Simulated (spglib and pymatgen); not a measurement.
**LaCN2F: a form to analyse**

Space group Cmcm (No. 63); a = 3.898 Å, b = 8.776 Å, c = 7.866 Å, α = β = γ = 90.00°

```
atom  site  symmetry       x       y       z
----  ----  --------  ------  ------  ------
La      4c       m2m  0.0000  0.2222  0.2500
C       4b     2/m..  0.0000  0.5000  0.0000
N       8f       m..  0.0000  0.6321  0.0526
F       4c       m2m  0.0000  0.0812  0.7500
```

Which lines does a powder of this crystal give with Co Kα radiation (λ = 1.79026 Å)?

Simulated powder pattern, Co Kα, λ = 1.79026 Å (kinematic, ideal powder, no thermal factors, no anomalous dispersion; the 30 strongest lines at most, above 1 %, up to 2θ = 90°):

```
2θ (°)  d (Å)  I/Imax (%)    hkl
------  -----  ----------  -----
23.54   4.388          45  (020)
26.31   3.933          44  (002)
27.02   3.832         8.3  (021)
32.02   3.245         100  (111)
35.59   2.929          45  (022)
39.63   2.640          19  (112)
44.99   2.340         4.7  (130)
47.05   2.243          53  (131)
50.12   2.113          12  (041)
50.16   2.112          42  (113)
52.87   2.011         9.9  (132)
54.15   1.967          12  (004)
54.68   1.949          15  (200)
55.70   1.916         8.7  (042)
59.84   1.795         7.7  (024)
60.34   1.781         7.7  (220)
61.67   1.746         9.4  (202)
61.69   1.746          18  (133)
64.28   1.683         5.2  (043)
66.96   1.623          15  (222)
69.61   1.568         5.8  (151)
74.29   1.482         5.6  (152)
76.92   1.439         7.8  (115)
77.33   1.433         6.6  (241)
80.57   1.384         7.7  (204)
81.86   1.366         6.0  (242)
85.38   1.320         6.3  (224)
86.57   1.306          10  (135)
89.30   1.274         4.5  (243)
89.77   1.269         6.8  (311)
```

The structure is the DFT-relaxed one (GGA, GGA+U or r2SCAN) of Materials Project entry mp-556405. Worked out with spglib and pymatgen to 0.01 Å.
